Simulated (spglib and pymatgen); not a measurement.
# Cs₂TbCuCl₆: one structure

```
Cs2TbCuCl6
1.0
    0.00000     5.27928     5.27928
    5.27928     0.00000     5.27928
    5.27928     5.27928     0.00000
Cs Tb Cu Cl
2 1 1 6
Cartesian
  7.91891   7.91891   7.91891
  2.63964   2.63964   2.63964
  0.00000   0.00000   0.00000
  5.27928   5.27928   5.27928
  2.66667   5.27928   5.27928
  7.89188   5.27928   5.27928
  5.27928   2.66667   5.27928
  5.27928   7.89188   5.27928
  5.27928   5.27928   2.66667
  5.27928   5.27928   7.89188
```

### Question
Compute the reciprocal basis b1, b2, b3 (a_i·b_j = 2π δ_ij).

### Answer
rows in 1/Å:
```
-0.5951   0.5951   0.5951
 0.5951  -0.5951   0.5951
 0.5951   0.5951  -0.5951
```

Zone volume 0.8429 Å⁻³.

### Question
How many irreducible k-points remain of a Γ-centred 7×7×7 mesh, with time reversal?

### Answer
20 of 343.

### Question
Which high-symmetry points and path would a band plot use?

### Answer
This is not unique; one that fits is the path of Hinuma et al. (seekpath, lattice type cF2): Γ–X, X–U, K–Γ, Γ–L, L–W, W–X.

```csv
point,k1,k2,k3
Γ,0.0000,0.0000,0.0000
X,0.5000,0.0000,0.5000
U,0.6250,0.2500,0.6250
K,0.3750,0.3750,0.7500
L,0.5000,0.5000,0.5000
W,0.5000,0.2500,0.7500
```

Structure: Materials Project mp-1113207, relaxed with DFT. Analysis: spglib and pymatgen, 0.01 Å.
